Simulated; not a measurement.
Gas-phase reaction in SMILES: C=C([SiH3])COC [3-methoxyprop-1-en-2-ylsilane] + 3 C (CH4) + O (H2O) → C=C (C2H4) [ethene] + CC (C2H6) [ethane] + 2 CO (CH4O) [methanol] + C[SiH3] [methylsilane]
Structures are relaxed separately at B3LYP-D3(BJ)/def2-TZVP, one conformer each, not searched for the lowest.

Wanted: bond separation energy (electronic energy difference), in kcal/mol. Valence correlation only, unless marked. Spin-orbit coupling is left out. Non-relativistic. CBS marks a two-point X^-3 extrapolation of the correlation energy; Hartree-Fock from the larger set. The bracket is a focal-point correction in the basis named.

```
level                                                                 program  bond separation energy (kcal/mol)
-------------------------------------------------------------  --------------  ---------------------------------
HF/cc-pwCVTZ                                                          unnamed                                8.6
revPBE-D3(BJ)/def2-TZVPD                                      unnamed + dftd3                               14.6
revPBE-D4/def2-TZVPD                                          unnamed + dftd4                               16.0
PBE0-D3(BJ)/def2-TZVPD                                        unnamed + dftd3                               14.2
BHLYP/def2-TZVPD                                                      unnamed                               11.0
LC-wPBE/def2-TZVPD                                                    unnamed                               11.7
B2GP-PLYP/def2-TZVPD                                                  unnamed                               14.0
SCS-MP2/aug-cc-pV(T+d)Z                                               unnamed                               15.0
CCSD/STO-3G                                                           unnamed                                8.5
CCSD/aug-cc-pV(T+d)Z                                                  unnamed                               13.8
CCSD/cc-pV(T+d)Z                                                      unnamed                               13.3
CCSD/cc-pwCVTZ                                                        unnamed                               13.4
CCSD(T)/6-31G                                                         unnamed                               15.0
CCSD(T)/aug-cc-pV(D+d)Z                                               unnamed                               15.2
RI-MP2/CBS(cc-pV(T+d)Z,cc-pV(Q+d)Z)+[CCSD(T)-MP2]/cc-pV(T+d)Z         unnamed                               15.0
```
